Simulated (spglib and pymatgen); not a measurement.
# Ca(BH4)2 structure problem

```yaml
crystal:
  lattice:
    - [0.00000, 6.55403, 4.35343]
    - [3.84074, 0.00000, 4.35343]
    - [3.84074, 6.55403, 0.00000]
  atoms:
    - { symbol: Ca, position: [0.74245, 0.74245, 0.75755] }
    - { symbol: Ca, position: [0.49245, 0.49245, 0.50755] }
    - { symbol: B, position: [0.52974, 0.95732, 0.52818] }
    - { symbol: B, position: [0.95732, 0.52974, 0.98476] }
    - { symbol: B, position: [0.26524, 0.72182, 0.29268] }
    - { symbol: B, position: [0.72182, 0.26524, 0.72026] }
    - { symbol: H, position: [0.70277, 0.76405, 0.47053] }
    - { symbol: H, position: [0.76405, 0.70277, 0.06265] }
    - { symbol: H, position: [0.18735, 0.77947, 0.48595] }
    - { symbol: H, position: [0.77947, 0.18735, 0.54723] }
    - { symbol: H, position: [0.41094, 0.02288, 0.73688] }
    - { symbol: H, position: [0.02288, 0.41094, 0.82930] }
    - { symbol: H, position: [0.42070, 0.51312, 0.22712] }
    - { symbol: H, position: [0.51312, 0.42070, 0.83906] }
    - { symbol: H, position: [0.63351, 0.11453, 0.35377] }
    - { symbol: H, position: [0.11453, 0.63351, 0.89819] }
    - { symbol: H, position: [0.35181, 0.89623, 0.13547] }
    - { symbol: H, position: [0.89623, 0.35181, 0.61649] }
    - { symbol: H, position: [0.38079, 0.92681, 0.53485] }
    - { symbol: H, position: [0.92681, 0.38079, 0.15755] }
    - { symbol: H, position: [0.09245, 0.71515, 0.32319] }
    - { symbol: H, position: [0.71515, 0.09245, 0.86921] }
```

Q: Give the reciprocal lattice vectors (with 2π) and the volume of the Brillouin zone.

A: rows in 1/Å:
```
-0.8180   0.4793   0.7216
 0.8180  -0.4793   0.7216
 0.8180   0.4793  -0.7216
```

Zone volume 1.132 Å⁻³.

Q: How many irreducible k-points remain of a Γ-centred 4×4×4 mesh, with time reversal?

A: 18 of 64.

Coordinates from mp-1191021 of the Materials Project (computed, not measured). Worked out with spglib and pymatgen to 0.01 Å.
